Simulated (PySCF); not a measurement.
Gas-phase reaction: SnF₄ + 2 I₂ = SnI₄ + 2 F₂

Computed with PySCF (xtb for GFN2) and rigid-rotor harmonic-oscillator thermochemistry at 1 bar. † marks an energy on the PBE0/def2-TZVP geometry and frequencies; other levels use their own. MP2 and CCSD(T) freeze the core. All species are closed-shell singlets. B3LYP is the form with VWN-RPA correlation. I, Sn: scalar-relativistic def2 core potential, no spin-orbit coupling. MP2 isn't extrapolated to the basis-set limit; its ΔH°(298 K) is 792.3 kJ in def2-SVP and 822.7 kJ in def2-TZVPP. CCSD(T) isn't extrapolated to the basis-set limit. The harmonic model lacks anharmonicity and excited electronic states, which grow with temperature; levels with a mode under 35 cm⁻¹ are left out. Soft modes under 120 cm⁻¹ make the harmonic entropy rough for SnI₄.

```json
[
 {"level": "B3LYP/def2-TZVP†", "ΔE electronic, kJ": "831", "ΔH°(298 K), kJ": "831", "ΔS°(298 K), J/K": "7", "ΔG°(1600 K), kJ": "819"},
 {"level": "CCSD(T)/def2-SVP†", "ΔE electronic, kJ": "744", "ΔH°(298 K), kJ": "744", "ΔS°(298 K), J/K": "7", "ΔG°(1600 K), kJ": "732"},
 {"level": "GFN2-xTB", "ΔE electronic, kJ": "476", "ΔH°(298 K), kJ": "477", "ΔS°(298 K), J/K": "-21", "ΔG°(1600 K), kJ": "511"},
 {"level": "HF/def2-TZVP†", "ΔE electronic, kJ": "909", "ΔH°(298 K), kJ": "909", "ΔS°(298 K), J/K": "7", "ΔG°(1600 K), kJ": "896"},
 {"level": "MP2/def2-TZVPP†", "ΔE electronic, kJ": "822", "ΔH°(298 K), kJ": "823", "ΔS°(298 K), J/K": "7", "ΔG°(1600 K), kJ": "810"},
 {"level": "PBE/def2-SVP", "ΔE electronic, kJ": "702", "ΔH°(298 K), kJ": "702", "ΔS°(298 K), J/K": "6", "ΔG°(1600 K), kJ": "692"},
 {"level": "PBE0/def2-QZVP†", "ΔE electronic, kJ": "824", "ΔH°(298 K), kJ": "824", "ΔS°(298 K), J/K": "7", "ΔG°(1600 K), kJ": "812"},
 {"level": "PBE0/def2-SVP†", "ΔE electronic, kJ": "715", "ΔH°(298 K), kJ": "715", "ΔS°(298 K), J/K": "7", "ΔG°(1600 K), kJ": "703"},
 {"level": "PBE0/def2-TZVP", "ΔE electronic, kJ": "802", "ΔH°(298 K), kJ": "802", "ΔS°(298 K), J/K": "7", "ΔG°(1600 K), kJ": "789"},
 {"level": "LDA/def2-TZVP†", "ΔE electronic, kJ": "782", "ΔH°(298 K), kJ": "783", "ΔS°(298 K), J/K": "7", "ΔG°(1600 K), kJ": "770"},
 {"level": "ωB97X-V/def2-TZVP†", "ΔE electronic, kJ": "820", "ΔH°(298 K), kJ": "821", "ΔS°(298 K), J/K": "7", "ΔG°(1600 K), kJ": "808"}
]
```
ΔH° is lowest at GFN2-xTB and highest at HF/def2-TZVP†. No reference value is set beside these.
